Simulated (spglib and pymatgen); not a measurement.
Space group I4/mmm (No. 139); a = 3.906 Å, b = 3.906 Å, c = 10.869 Å, α = 90.00°, β = 90.00°, γ = 90.00°

| atom | site | symmetry | x | y | z |
|---|---|---|---|---|---|
| Sr | 2a | 4/mmm | 0.0000 | 0.0000 | 0.0000 |
| Co | 4d | -4m2 | 0.0000 | 0.5000 | 0.2500 |
| Si | 4e | 4mm | 0.0000 | 0.0000 | 0.3511 |

**Question.** Generate every atomic position in the conventional cell.

**Answer.** 10 atoms, in fractional coordinates:

```json
[
 {"atom": "Sr", "x": "0.0000", "y": "0.0000", "z": "0.0000"},
 {"atom": "Sr", "x": "0.5000", "y": "0.5000", "z": "0.5000"},
 {"atom": "Co", "x": "0.0000", "y": "0.5000", "z": "0.2500"},
 {"atom": "Co", "x": "0.0000", "y": "0.5000", "z": "0.7500"},
 {"atom": "Co", "x": "0.5000", "y": "0.0000", "z": "0.2500"},
 {"atom": "Co", "x": "0.5000", "y": "0.0000", "z": "0.7500"},
 {"atom": "Si", "x": "0.0000", "y": "0.0000", "z": "0.3511"},
 {"atom": "Si", "x": "0.0000", "y": "0.0000", "z": "0.6489"},
 {"atom": "Si", "x": "0.5000", "y": "0.5000", "z": "0.1489"},
 {"atom": "Si", "x": "0.5000", "y": "0.5000", "z": "0.8511"}
]
```

Coordinates from mp-1069057 of the Materials Project (computed, not measured). By spglib and pymatgen, symprec 0.01 Å.
